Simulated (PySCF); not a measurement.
Gas-phase reaction: 4 CH3CF3 + C = 3 CF4 + 6 CH2

Method: PySCF energies plus ideal-gas RRHO corrections (1 bar). † marks an energy on the PBE0/def2-TZVP geometry and frequencies; other levels use their own. 6-31G* has spherical d functions here. Open shells (unrestricted): C (multiplicity 3), CH2 (multiplicity 3); the rest are closed-shell singlets. Spin-orbit splitting is ignored; it lowers the true energy and changes the entropy of C.

```csv
level,"ΔH°(298 K), kJ"
HF/6-31G*,___
PBE/def2-SVP,___
PBE0/def2-QZVP†,1772
PBE0/def2-SVP†,1783
PBE0/def2-TZVP,___
ωB97X-V/def2-TZVP†,1907
```

Q: Fill in the missing entries.

A: 
- HF/6-31G*, ΔH°(298 K), kJ: 1184
- PBE/def2-SVP, ΔH°(298 K), kJ: 1828
- PBE0/def2-TZVP, ΔH°(298 K), kJ: 1773
